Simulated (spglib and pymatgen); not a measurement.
**K in R-3m**

```cif
data_K9
_chemical_formula_sum 'K9'
_space_group_name_H-M_alt 'R-3m :H'
_space_group_IT_number 166
_space_group_name_Hall '-R 3 2"'
_cell_length_a 4.78643
_cell_length_b 4.78643
_cell_length_c 34.91572
_cell_angle_alpha 90.000
_cell_angle_beta 90.000
_cell_angle_gamma 120.000
loop_
_atom_site_label
_atom_site_type_symbol
_atom_site_symmetry_multiplicity
_atom_site_Wyckoff_symbol
_atom_site_fract_x
_atom_site_fract_y
_atom_site_fract_z
_atom_site_occupancy
K1 K 3 a 0.00000 0.00000 0.00000 1
K2 K 6 c 0.00000 0.00000 0.22226 1
```

Describe the stacking of atomic layers parallel to (001) and the surface mesh of an ideal cut.

Surface mesh 4.786 Å × 4.786 Å, angle 120.0°, area 19.84 Å². The stacking repeats (up to a lateral shift) every 11.639 Å. Layers (atoms within 0.1 Å grouped), per mesh:

| layer | height (Å) | atoms | gap to next (Å) |
|---|---|---|---|
| 1 | 0.00 | K | 3.88 |
| 2 | 3.88 | K | 3.88 |
| 3 | 7.76 | K | 3.88 |

Coordinates from mp-1184764 of the Materials Project (computed, not measured). Worked out with spglib and pymatgen to 0.01 Å.
